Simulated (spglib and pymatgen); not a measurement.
Space group I4/mmm (No. 139); a = 4.018 Å, b = 4.018 Å, c = 9.802 Å, α = 90.00°, β = 90.00°, γ = 90.00°

```tsv
atom	site	symmetry	x	y	z
Pr	2a	4/mmm	0.0000	0.0000	0.0000
Fe	4d	-4m2	0.0000	0.5000	0.2500
Si	4e	4mm	0.0000	0.0000	0.3546
```

### Question
Which reflections appear in the electron diffraction pattern down [112]?

### Answer
one of each Friedel pair, out to 0.81 1/Å (kinematic intensities, thin crystal, no double diffraction; above 0.5 % of the strongest):

```
hkl     g (1/Å)  d (Å)  I (%)
------  -------  -----  -----
1 -1 0    0.352  2.841     28
2 -2 0    0.704  1.420    100
2 2 -2    0.733  1.364    0.5
3 1 -2    0.813  1.230     37
1 3 -2    0.813  1.230     37
```

Coordinates from mp-5627 of the Materials Project (computed, not measured). Worked out with spglib and pymatgen to 0.01 Å.
